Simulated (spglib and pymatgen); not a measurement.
## YbMnO3: a form to analyse

An unreduced description of a crystal follows.

```
YbMnO3
1.0
    0.00000     7.46958     0.00000
    5.36996     7.46958     0.00000
   -5.36996     0.00000    -5.24392
Mn O Yb
4 12 4
Direct
  0.90983   0.94017   0.21119
  0.40983   0.94017   0.71119
  0.40983   0.94017   0.21119
  0.90983   0.94017   0.71119
  0.05578   0.04422   0.79531
  0.45886   0.84771   0.41382
  0.86412   0.44245   0.50856
  0.77394   0.03263   0.00856
  0.22402   0.87598   0.12707
  0.36868   0.43789   0.91382
  0.76388   0.83612   0.62707
  0.36080   0.03263   0.00856
  0.45098   0.44245   0.50856
  0.95554   0.43789   0.91382
  0.04572   0.84771   0.41382
  0.59564   0.00436   0.29531
  0.09237   0.50763   0.72410
  0.11819   0.48181   0.19828
  0.70147   0.39853   0.22410
  0.72729   0.37271   0.69828
```

### Question
Determine the space group and list the independent atoms.

### Answer
Orthorhombic, point group mmm, Pearson symbol oP20; the primitive cell holds 20 atoms. Sites, in one of the equivalent choices of origin:

Space group Pnma (No. 62); a = 5.370 Å, b = 7.470 Å, c = 5.244 Å, α = β = γ = 90.00°

| atom | site | symmetry | x | y | z |
|---|---|---|---|---|---|
| Yb | 4c | .m. | 0.0545 | 0.2500 | 0.9871 |
| Mn | 4b | -1 | 0.0000 | 0.0000 | 0.5000 |
| O | 8d | 1 | 0.2049 | 0.5434 | 0.2026 |
| O | 4c | .m. | 0.4801 | 0.2500 | 0.0841 |

The structure is the DFT-relaxed one (GGA, GGA+U or r2SCAN) of Materials Project entry mp-22518. Analysis: spglib and pymatgen, 0.01 Å.
